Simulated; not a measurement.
# Zr2NF2 monolayer: phonons and vibrational spectra, part 2 of 2

Aim: the phonons of Zr2NF2 monolayer at a cell relaxed beforehand at this level. After the zone centre comes a 6×6×1 q mesh on a 12×12×1 k mesh.

DFT PBE, scalar-relativistic, plane waves, PAW; PAW set soft_1.

So far. Step 2 (Linear response at the zone centre): Before it was imposed, the acoustic sum rule was missed by 2.6e-5 eV/Å². Small misses are needed for a sound result but don't prove that mesh and cutoff are converged. The lowest optical mode is real, 156 cm⁻¹.

**3. The dispersion (continued)**

Frequencies (cm⁻¹) solved at each irreducible wavevector; negative means imaginary. Frequencies by wavevector, by row:

```tsv
q in reciprocal lattice units	star	mode 1	mode 2	mode 3	mode 4	mode 13	mode 14	mode 15
0 0 0	1	0	0	0	156.3	484	602.5	602.5
0 0.1667 0	6	40.4	64.8	105.5	154.8	482.9	593.3	598.1
0 0.3333 0	6	105.3	116.7	136.2	150.9	483.6	573.3	584.5
0 -0.5 0	3	137	145.6	146	178.7	481.6	563.8	590.7
0.1667 0.1667 0	6	88.3	105.5	145.7	161	481.5	578.9	600.2
0.1667 0.3333 0	12	91.7	131.2	137.1	162.4	485.7	551.4	581.5
0.3333 0.3333 0	2	79.7	79.7	146.6	171.7	493	552.6	552.6
```

Interpolated from a 6×6×1 q mesh. The phonon branches at the labelled points (cm⁻¹):

```tsv
point	branch 1	branch 2	branch 3	branch 4	branch 12	branch 13	branch 14	branch 15
Γ	0	0	0	156	424	484	602	602
halfway	76	104	136	153	363	483	584	591
M	137	146	146	179	347	482	564	591
halfway	129	130	142	159	338	485	548	577
K	80	80	147	172	329	493	553	553
halfway	88	106	146	161	359	482	579	600
Γ	0	0	0	156	424	484	602	602
```

The phonon density of states has structure finer than the step of the table below, so its rows give means over 20 cm⁻¹, whole bins alone (the curve runs from -12.5 to 602 cm⁻¹). Peaks (cm⁻¹: height): 142.5: 0.0698, 157.5: 0.105, 217.5: 0.0992, 232.5: 0.249, 332.5: 0.0533, 482.5: 0.153, 587.5: 0.0715.

Tetrahedra on a 24×24×1 mesh, mean over bins of 5 cm-1. Interpolated from a 6×6×1 q mesh. Phonon density of states against wavenumber; means over each step:

```tsv
wavenumber (cm⁻¹)	phonon density of states (1/cm⁻¹/cell)
0	0.00209
20	0.00412
40	0.00609
60	0.0106
80	0.0142
100	0.0246
120	0.0327
140	0.0557
160	0.0661
180	0.0335
200	0.0132
220	0.0879
240	0.132
260	0.0168
280	0
300	0
320	0.0122
340	0.0461
360	0.0276
380	0.0104
400	0.00252
420	0.00116
440	0
460	0
480	0.0454
500	0.00459
520	0
540	0.00857
560	0.0226
580	0.0392
```

The partial phonon density of states has structure finer than the step of the table below, so its rows give means over 20 cm⁻¹, whole bins alone (the curve runs from -17.2 to 631 cm⁻¹). Peaks (cm⁻¹: height): F 235.4: 0.169, 333.2: 0.0419; N 483.9: 0.0680, 585.8: 0.0480; Zr 137.6: 0.0500, 158.0: 0.0635, 235.4: 0.0331, 345.4: 0.00848.

Phonopy on the run's constants, 19x19x1 mesh, Gaussian sigma 4.6 cm-1. Interpolated from a 6×6×1 q mesh. Table of partial phonon density of states by wavenumber; means over each step; values in 1/cm⁻¹/cell:

```tsv
wavenumber (cm⁻¹)	F	N	Zr
0	4.0e-4	1.5e-4	0.00188
20	6.5e-4	2.4e-4	0.00291
40	0.00110	4.6e-4	0.00481
60	0.00186	9.1e-4	0.00817
80	0.00215	0.00104	0.00951
100	0.00416	0.00206	0.0194
120	0.00459	0.00247	0.0260
140	0.00726	0.00360	0.0447
160	0.0104	7.9e-4	0.0545
180	0.00451	3.4e-4	0.0285
200	0.00290	2.8e-4	0.0113
220	0.0674	3.2e-4	0.0225
240	0.102	4.8e-4	0.0256
260	0.00792	4.0e-5	0.00938
280	5.2e-5	0	7.4e-5
300	2.0e-6	0	3.2e-7
320	0.0110	5.3e-5	0.00159
340	0.0377	1.2e-4	0.00731
360	0.0221	9.1e-5	0.00566
380	0.00815	2.5e-4	0.00210
400	0.00186	3.0e-5	7.6e-4
420	7.7e-4	0	4.0e-4
440	1.8e-5	0	1.1e-5
460	1.2e-6	2.6e-4	2.8e-5
480	3.1e-4	0.0370	0.00406
500	8.4e-5	0.00738	8.1e-4
520	3.0e-7	2.7e-5	3.1e-6
540	7.7e-5	0.00782	7.5e-4
560	1.6e-4	0.0205	0.00176
580	2.4e-4	0.0357	0.00308
600	9.8e-5	0.0271	0.00226
620	1.2e-6	3.9e-4	3.1e-5
```

Symmetry leaves 7 wavevectors to solve. The lowest mode among them, the acoustic zeros apart, lies at q = (0, 0.167, 0) and is real, 40.4 cm⁻¹. Between them the interpolated path dips to 12i cm⁻¹.

**4. Isotope substitution, element N, natural mass 14.007 amu**

An isotope changes the mass and not the force constants, so no new electronic calculation is needed; the shifts show which modes move this element.

The same force constants with the mass of N changed from 14.007 to 15.000 u (phonopy, no LO-TO term). Both lists are sorted by frequency; levels can cross, so a row need not hold one and the same mode. Modes under 3 cm⁻¹ are left out. Isotope shifts, by row, the first 40 of 57 rows:

```tsv
q	rank	natural mass (cm⁻¹)	changed mass (cm⁻¹)
0 0 0	4	156.3	156.3
0 0 0	5	156.3	156.3
0 0 0	6	232	232
0 0 0	7	236	236
0 0 0	8	236	236
0 0 0	9	240.1	240
0 0 0	10	240.1	240
0 0 0	11	388.5	387
0 0 0	12	424.2	424.2
0 0 0	13	484	470.5
0 0 0	14	602.5	583.7
0 0 0	15	602.5	583.7
0 0.1667 0	1	40.36	40.26
0 0.1667 0	2	64.79	64.65
0 0.1667 0	3	105.5	105.3
0 0.1667 0	4	154.8	154.8
0 0.1667 0	5	157.8	157.7
0 0.1667 0	6	219.9	219.8
0 0.1667 0	7	238.1	238.1
0 0.1667 0	8	238.8	238.7
0 0.1667 0	9	241.1	241
0 0.1667 0	10	250.1	250.1
0 0.1667 0	11	373	372.7
0 0.1667 0	12	379.9	379.9
0 0.1667 0	13	482.9	468.4
0 0.1667 0	14	593.3	574.8
0 0.1667 0	15	598.1	579.6
0 0.3333 0	1	105.3	104.9
0 0.3333 0	2	116.7	116.4
0 0.3333 0	3	136.2	135.9
0 0.3333 0	4	150.9	150.9
0 0.3333 0	5	170.1	170
0 0.3333 0	6	219.7	219.7
0 0.3333 0	7	232.4	232.4
0 0.3333 0	8	233.8	233.7
0 0.3333 0	9	235.8	235.7
0 0.3333 0	10	246	246
0 0.3333 0	11	341.8	341.7
0 0.3333 0	12	354.8	354.8
0 0.3333 0	13	483.6	469.1
```

A mode of this element alone would shift by -3.37 %. The highest zone-centre frequency without the field goes from 602.5 to 583.7 cm⁻¹ (-3.1 %). The product of the frequency ratios over all optical modes at Γ is 0.908; the product rule, (m/m′)^(3k/2) (M′/M)^(3/2) with k = 1 such atoms and M the mass of the cell, gives 0.908.

**5. Another isotope, element Zr, natural mass 91.222 amu**

The same for Zr, from 91.22 to 95.91 u.

A mode of this element alone would shift by -2.47 %. The highest zone-centre frequency without the field goes from 602.5 to 601.5 cm⁻¹ (-0.2 %). The product of the frequency ratios over all optical modes at Γ is 0.913; the product rule, (m/m′)^(3k/2) (M′/M)^(3/2) with k = 2 such atoms and M the mass of the cell, gives 0.913.

**6. Summary of results**

```yaml
space_group_within_0p01_a: P-3m1
area_per_atom: 1.89 Å²
electronic_character: no gap on this mesh
highest_optical_mode_at_the_zone_centre_no_lo_to_term: 603 cm⁻¹
lowest_optical_zone_centre_mode: 156 cm⁻¹
lowest_mode_on_the_q_mesh_acoustic_modes_at_gamma_apart: 40.4 cm⁻¹
highest_frequency_on_the_path_or_at_a_solved_wavevector: 603 cm⁻¹
imaginary_modes_on_the_6x6x1_q_mesh: none
```

No mode is imaginary at the 7 irreducible wavevectors solved, but between them the interpolated path dips to 12.4i cm⁻¹, so stability is not settled. The optical modes at Γ span 156 to 603 cm⁻¹. The highest mode in this list at Γ, 602.5 cm⁻¹, is mostly motion of N (93 % of the kinetic energy). The interpolated path dips to 12i cm⁻¹ between the solved wavevectors, which may come from the interpolation; a denser q mesh would tell. With no gap, or one that is small against the smearing, the frequencies hang on the k mesh and the smearing, most of all near Kohn anomalies. The phonon runs are without spin polarisation, although the cell has an odd electron count. In a sheet or slab the interpolated bending branch near Γ is rough, since the rotational sum rule isn't imposed. The starting cell was built on a prototype and not taken from a measurement. These are harmonic frequencies at zero temperature: anharmonic shifts, linewidths and thermal expansion are left out.

Measured cost of this study's runs, whether or not they are used above (PBE, Zr2NF2, 5 atoms, cutoff 420 eV), all on 4 threads of Arm Neoverse V2, shared host:

| run | k-mesh | q-mesh | runs | wall time |
| --- | --- | --- | --- | --- |
| SCF | 6×6×1 | – | 1 | 1.8 s |
| cell relaxation | 9×9×1 | – | 1 | 13 s |
| cell relaxation | 12×12×1 | – | 2 | 11 to 19 s each |
| DFPT phonons | 12×12×1 | – | 1 | 1.7 min |
| DFPT phonons | 12×12×1 | 6×6×1 | 1 | 24 min |

[Logs are printed without paths, hosts, clocks, repeated set-up lines and the standing remarks that a program may print on its own settings, such as how far it seeks lower states.]

[Hosts, paths, dates, database ids (printed as entryN), source tags and the programs' standing remarks are cut or masked in the printed files.]
